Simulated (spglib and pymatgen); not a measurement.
MgIr2: one structure

An unreduced description of a crystal follows.

```cif
data_Ir8Mg4
_chemical_formula_sum 'Ir8 Mg4'
_space_group_name_H-M_alt 'P 1'
_space_group_IT_number 1
_cell_length_a 9.86616
_cell_length_b 5.17450
_cell_length_c 9.86616
_cell_angle_alpha 58.368
_cell_angle_beta 54.027
_cell_angle_gamma 105.203
loop_
_space_group_symop_operation_xyz
  'x, y, z'
loop_
_atom_site_label
_atom_site_type_symbol
_atom_site_fract_x
_atom_site_fract_y
_atom_site_fract_z
_atom_site_occupancy
Ir1 Ir 0.41634 0.67430 0.88591 1
Ir2 Ir 0.41634 0.17430 0.38591 1
Ir3 Ir 0.58840 0.42430 0.96385 1
Ir4 Ir 0.24429 0.92430 0.80796 1
Ir5 Ir 0.76045 0.44046 0.29180 1
Ir6 Ir 0.07223 0.90813 0.48002 1
Ir7 Ir 0.24429 0.40813 0.80796 1
Ir8 Ir 0.58840 0.94046 0.96385 1
Mg1 Mg 0.74968 0.10485 0.12202 1
Mg2 Mg 0.08301 0.60485 0.28869 1
Mg3 Mg 0.74968 0.74375 0.48312 1
Mg4 Mg 0.08301 0.24375 0.64979 1
```

Task: Reduce this cell to its standard setting and name the space group.

Result: Hexagonal, point group 6/mmm, Pearson symbol hP12; the primitive cell holds 12 atoms. Sites, in one of the equivalent choices of origin:

Space group P6₃/mmc (No. 194); a = b = 5.1745 Å, c = 8.4003 Å, α = β = 90.00°, γ = 120.00°

| atom | site | symmetry | x | y | z |
|---|---|---|---|---|---|
| Mg | 4f | 3m. | 0.3333 | 0.6667 | 0.0694 |
| Ir | 2a | -3m. | 0.0000 | 0.0000 | 0.0000 |
| Ir | 6h | mm2 | 0.3441 | 0.1721 | 0.2500 |

Coordinates from mp-11883 of the Materials Project (computed, not measured). (spglib and pymatgen; tolerance 0.01 Å.)
